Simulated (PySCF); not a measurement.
A structure optimised at PBE-D3(BJ)/def2-SVP, used in a PySCF frequency run:

```
B
C 1 1.5684
H 2 1.1081 1 114.26
H 2 1.1084 3 110.10 1 129.54
H 2 1.1171 3 106.70 4 114.23
C 1 1.5692 2 124.18 3 -18.64
H 6 1.1074 1 114.56 2 -11.97
H 6 1.1097 7 109.97 1 128.93
H 6 1.1159 7 107.39 8 113.91
C 1 1.5916 2 118.16 3 156.85
O 10 1.2253 1 119.52 2 -87.74
O 10 1.3561 11 122.46 1 179.50
H 12 0.9868 10 105.82 11 0.26
```

Problem. Write its SMILES and formula.

Solution. CB(C)C(=O)O, C3H7BO2

Problem. What are its rotational constants (standard atomic weights)?

Solution. 4.5920, 2.4546, 2.2304 GHz
